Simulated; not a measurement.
Input (B3LYP-D3(BJ)/def2-TZVP):

Input for the program:
```yaml
crystal:
  periodic: [false, false, false]
  atoms:
    - {symbol: C, position_ang: [0.41466782, 0.50158874, 0.00509006]}
    - {symbol: C, position_ang: [0.07856360, -0.84556659, -0.00881808]}
    - {symbol: O, position_ang: [0.64057280, 1.63119465, 0.01676927]}
    - {symbol: O, position_ang: [-1.12649914, -1.18078062, -0.01193652]}
    - {symbol: H, position_ang: [0.92802219, -1.53944518, -0.01629389]}
basis:
  gaussian:
    orbitals: def2-TZVP
hamiltonian:
  xc: b3lyp
  dispersion: d3bj
magnetization: {spin_polarized: true, initial_magnetization: 1}
phonons: {temperatures: {t_min: 298.15, t_max: 298.15, t_step: 100}}
```

Output:

```
Functional definition: B3LYP
integrals: 0.03 GiB planned
706 factors; their error is unknown
mean field: 0.49 GiB planned
mean field evaluation 1: about -6179.1744 eV, gradient 3.9e1 eV
mean field evaluation 2: about -6140.7067 eV, gradient 1.0e2 eV
mean field evaluation 4: about -6184.0172 eV, gradient 1.3e1 eV
mean field evaluation 8: about -6184.5712 eV, gradient 1.8e-1 eV
mean field evaluation 16: about -6184.5831 eV, gradient 3.4e-3 eV
mean field -6184.58310175 eV, -227.2792369283 hartree, gradient 3.7e-5 eV, S^2 0.758546; 0 other end points of the search recorded, 0 dependent functions left out
the calculation of the forces begins
reference -6184.58330065 eV, -227.2792442377 hartree; 15, 14 occupied and 115, 116 virtual orbitals, 706 factors
these checks for a lower state are left out or cut short: stability, starts, cluster_reference, orbital_swaps, neighbouring_geometries, increment
integrals: 0.03 GiB planned
706 factors; their error is unknown
mean field: 0.49 GiB planned
mean field -6184.58269388 eV, -227.2792219395 hartree, gradient 1.8e-6 eV, S^2 0.758487; 0 other end points of the search recorded, 0 dependent functions left out
the calculation of the forces begins
reference -6184.58289281 eV, -227.2792292498 hartree; 15, 14 occupied and 115, 116 virtual orbitals, 706 factors
these checks for a lower state are left out or cut short: stability, starts, cluster_reference, orbital_swaps, neighbouring_geometries, increment
integrals: 0.03 GiB planned
706 factors; their error is unknown
mean field: 0.49 GiB planned
mean field evaluation 32: about -6184.5825 eV, gradient 2.4e-1 eV
mean field -6184.58267593 eV, -227.2792212799 hartree, gradient 1.8e-6 eV, S^2 0.758604; 0 other end points of the search recorded, 0 dependent functions left out
the calculation of the forces begins
reference -6184.58287481 eV, -227.2792285884 hartree; 15, 14 occupied and 115, 116 virtual orbitals, 706 factors
these checks for a lower state are left out or cut short: stability, starts, cluster_reference, orbital_swaps, neighbouring_geometries, increment
integrals: 0.03 GiB planned
706 factors; their error is unknown
mean field: 0.49 GiB planned
mean field -6184.58306911 eV, -227.2792357286 hartree, gradient 2.0e-6 eV, S^2 0.758535; 0 other end points of the search recorded, 0 dependent functions left out
the calculation of the forces begins
reference -6184.58326801 eV, -227.2792430381 hartree; 15, 14 occupied and 115, 116 virtual orbitals, 706 factors
these checks for a lower state are left out or cut short: stability, starts, cluster_reference, orbital_swaps, neighbouring_geometries, increment
integrals: 0.03 GiB planned
706 factors; their error is unknown
mean field: 0.49 GiB planned
mean field -6184.58306529 eV, -227.2792355885 hartree, gradient 2.0e-6 eV, S^2 0.758556; 0 other end points of the search recorded, 0 dependent functions left out
the calculation of the forces begins
reference -6184.58326419 eV, -227.2792428979 hartree; 15, 14 occupied and 115, 116 virtual orbitals, 706 factors
these checks for a lower state are left out or cut short: stability, starts, cluster_reference, orbital_swaps, neighbouring_geometries, increment
integrals: 0.03 GiB planned
706 factors; their error is unknown
mean field: 0.49 GiB planned
mean field -6184.58292390 eV, -227.2792303926 hartree, gradient 1.9e-6 eV, S^2 0.758578; 0 other end points of the search recorded, 0 dependent functions left out
the calculation of the forces begins
reference -6184.58312283 eV, -227.2792377032 hartree; 15, 14 occupied and 115, 116 virtual orbitals, 706 factors
these checks for a lower state are left out or cut short: stability, starts, cluster_reference, orbital_swaps, neighbouring_geometries, increment
integrals: 0.03 GiB planned
706 factors; their error is unknown
mean field: 0.49 GiB planned
mean field evaluation 64: about -6184.5829 eV, gradient 3.2e-3 eV
mean field -6184.58294877 eV, -227.2792313065 hartree, gradient 1.7e-6 eV, S^2 0.758512; 0 other end points of the search recorded, 0 dependent functions left out
the calculation of the forces begins
reference -6184.58314764 eV, -227.2792386148 hartree; 15, 14 occupied and 115, 116 virtual orbitals, 706 factors
these checks for a lower state are left out or cut short: stability, starts, cluster_reference, orbital_swaps, neighbouring_geometries, increment
integrals: 0.03 GiB planned
706 factors; their error is unknown
mean field: 0.49 GiB planned
mean field -6184.58298433 eV, -227.2792326131 hartree, gradient 1.9e-6 eV, S^2 0.758584; 0 other end points of the search recorded, 0 dependent functions left out
the calculation of the forces begins
reference -6184.58318311 eV, -227.2792399182 hartree; 15, 14 occupied and 115, 116 virtual orbitals, 706 factors
these checks for a lower state are left out or cut short: stability, starts, cluster_reference, orbital_swaps, neighbouring_geometries, increment
integrals: 0.03 GiB planned
706 factors; their error is unknown
mean field: 0.49 GiB planned
mean field -6184.58298714 eV, -227.2792327166 hartree, gradient 1.8e-6 eV, S^2 0.758506; 0 other end points of the search recorded, 0 dependent functions left out
the calculation of the forces begins
reference -6184.58318616 eV, -227.2792400303 hartree; 15, 14 occupied and 115, 116 virtual orbitals, 706 factors
these checks for a lower state are left out or cut short: stability, starts, cluster_reference, orbital_swaps, neighbouring_geometries, increment
integrals: 0.03 GiB planned
706 factors; their error is unknown
mean field: 0.49 GiB planned
mean field -6184.58281808 eV, -227.2792265035 hartree, gradient 1.8e-6 eV, S^2 0.758598; 0 other end points of the search recorded, 0 dependent functions left out
the calculation of the forces begins
reference -6184.58301697 eV, -227.2792338128 hartree; 15, 14 occupied and 115, 116 virtual orbitals, 706 factors
these checks for a lower state are left out or cut short: stability, starts, cluster_reference, orbital_swaps, neighbouring_geometries, increment
integrals: 0.03 GiB planned
706 factors; their error is unknown
mean field: 0.49 GiB planned
mean field evaluation 96: about -6184.5828 eV, gradient 1.9e-6 eV
mean field -6184.58275494 eV, -227.2792241832 hartree, gradient 1.9e-6 eV, S^2 0.758493; 0 other end points of the search recorded, 0 dependent functions left out
the calculation of the forces begins
reference -6184.58295384 eV, -227.2792314927 hartree; 15, 14 occupied and 115, 116 virtual orbitals, 706 factors
these checks for a lower state are left out or cut short: stability, starts, cluster_reference, orbital_swaps, neighbouring_geometries, increment
integrals: 0.03 GiB planned
706 factors; their error is unknown
mean field: 0.49 GiB planned
mean field -6184.58309791 eV, -227.2792367874 hartree, gradient 1.9e-6 eV, S^2 0.758557; 0 other end points of the search recorded, 0 dependent functions left out
the calculation of the forces begins
reference -6184.58329682 eV, -227.2792440972 hartree; 15, 14 occupied and 115, 116 virtual orbitals, 706 factors
these checks for a lower state are left out or cut short: stability, starts, cluster_reference, orbital_swaps, neighbouring_geometries, increment
integrals: 0.03 GiB planned
706 factors; their error is unknown
mean field: 0.49 GiB planned
mean field -6184.58308410 eV, -227.2792362798 hartree, gradient 1.9e-6 eV, S^2 0.758535; 0 other end points of the search recorded, 0 dependent functions left out
the calculation of the forces begins
reference -6184.58328299 eV, -227.2792435889 hartree; 15, 14 occupied and 115, 116 virtual orbitals, 706 factors
these checks for a lower state are left out or cut short: stability, starts, cluster_reference, orbital_swaps, neighbouring_geometries, increment
integrals: 0.03 GiB planned
706 factors; their error is unknown
mean field: 0.49 GiB planned
mean field -6184.58305405 eV, -227.2792351753 hartree, gradient 1.8e-6 eV, S^2 0.758520; 0 other end points of the search recorded, 0 dependent functions left out
the calculation of the forces begins
reference -6184.58325295 eV, -227.2792424848 hartree; 15, 14 occupied and 115, 116 virtual orbitals, 706 factors
these checks for a lower state are left out or cut short: stability, starts, cluster_reference, orbital_swaps, neighbouring_geometries, increment
integrals: 0.03 GiB planned
706 factors; their error is unknown
mean field: 0.49 GiB planned
mean field -6184.58308695 eV, -227.2792363846 hartree, gradient 1.8e-6 eV, S^2 0.758571; 0 other end points of the search recorded, 0 dependent functions left out
the calculation of the forces begins
reference -6184.58328585 eV, -227.2792436939 hartree; 15, 14 occupied and 115, 116 virtual orbitals, 706 factors
these checks for a lower state are left out or cut short: stability, starts, cluster_reference, orbital_swaps, neighbouring_geometries, increment
integrals: 0.03 GiB planned
706 factors; their error is unknown
mean field: 0.49 GiB planned
mean field evaluation 128: about -6184.5713 eV, gradient 2.7e-1 eV
mean field -6184.58300593 eV, -227.2792334071 hartree, gradient 1.8e-6 eV, S^2 0.758510; 0 other end points of the search recorded, 0 dependent functions left out
the calculation of the forces begins
reference -6184.58320488 eV, -227.2792407182 hartree; 15, 14 occupied and 115, 116 virtual orbitals, 706 factors
these checks for a lower state are left out or cut short: stability, starts, cluster_reference, orbital_swaps, neighbouring_geometries, increment
integrals: 0.03 GiB planned
706 factors; their error is unknown
mean field: 0.49 GiB planned
mean field -6184.58302503 eV, -227.2792341089 hartree, gradient 1.9e-6 eV, S^2 0.758581; 0 other end points of the search recorded, 0 dependent functions left out
the calculation of the forces begins
reference -6184.58322389 eV, -227.2792414167 hartree; 15, 14 occupied and 115, 116 virtual orbitals, 706 factors
these checks for a lower state are left out or cut short: stability, starts, cluster_reference, orbital_swaps, neighbouring_geometries, increment
integrals: 0.03 GiB planned
706 factors; their error is unknown
mean field: 0.49 GiB planned
mean field -6184.58303757 eV, -227.2792345697 hartree, gradient 1.8e-6 eV, S^2 0.758544; 0 other end points of the search recorded, 0 dependent functions left out
the calculation of the forces begins
reference -6184.58323642 eV, -227.2792418772 hartree; 15, 14 occupied and 115, 116 virtual orbitals, 706 factors
these checks for a lower state are left out or cut short: stability, starts, cluster_reference, orbital_swaps, neighbouring_geometries, increment
integrals: 0.03 GiB planned
706 factors; their error is unknown
mean field: 0.49 GiB planned
mean field -6184.58306071 eV, -227.2792354202 hartree, gradient 1.9e-6 eV, S^2 0.758547; 0 other end points of the search recorded, 0 dependent functions left out
the calculation of the forces begins
reference -6184.58325967 eV, -227.2792427316 hartree; 15, 14 occupied and 115, 116 virtual orbitals, 706 factors
these checks for a lower state are left out or cut short: stability, starts, cluster_reference, orbital_swaps, neighbouring_geometries, increment
integrals: 0.03 GiB planned
706 factors; their error is unknown
mean field: 0.49 GiB planned
mean field evaluation 160: about -6184.5829 eV, gradient 2.4e-1 eV
mean field -6184.58306927 eV, -227.2792357346 hartree, gradient 1.9e-6 eV, S^2 0.758542; 0 other end points of the search recorded, 0 dependent functions left out
the calculation of the forces begins
reference -6184.58326823 eV, -227.2792430463 hartree; 15, 14 occupied and 115, 116 virtual orbitals, 706 factors
these checks for a lower state are left out or cut short: stability, starts, cluster_reference, orbital_swaps, neighbouring_geometries, increment
integrals: 0.03 GiB planned
706 factors; their error is unknown
mean field: 0.49 GiB planned
mean field -6184.58306498 eV, -227.2792355770 hartree, gradient 1.9e-6 eV, S^2 0.758550; 0 other end points of the search recorded, 0 dependent functions left out
the calculation of the forces begins
reference -6184.58326382 eV, -227.2792428842 hartree; 15, 14 occupied and 115, 116 virtual orbitals, 706 factors
Total energy: -6184.70033288 eV, -227.2835450928 hartree
Atom 0 at     0.414668     0.501589     0.005090 Å, force    -0.000079     0.001197     0.000012 eV/Å
Atom 1 at     0.078564    -0.845567    -0.008818 Å, force    -0.000429    -0.000114    -0.000001 eV/Å
Atom 2 at     0.640573     1.631195     0.016769 Å, force    -0.000155    -0.001472    -0.000015 eV/Å
Atom 3 at    -1.126499    -1.180781    -0.011937 Å, force     0.000710     0.000292     0.000003 eV/Å
Atom 4 at     0.928022    -1.539445    -0.016294 Å, force    -0.000047     0.000096     0.000001 eV/Å
Dipole moment:     0.524584     0.086252     0.000737 e Å
Vibrations: 187.81 256.24 681.19 779.50 991.57 1343.25 1463.93 2160.59 3015.22 cm⁻¹, zero-point energy 0.674432 eV
```

It need not be the lowest isomer of its formula.
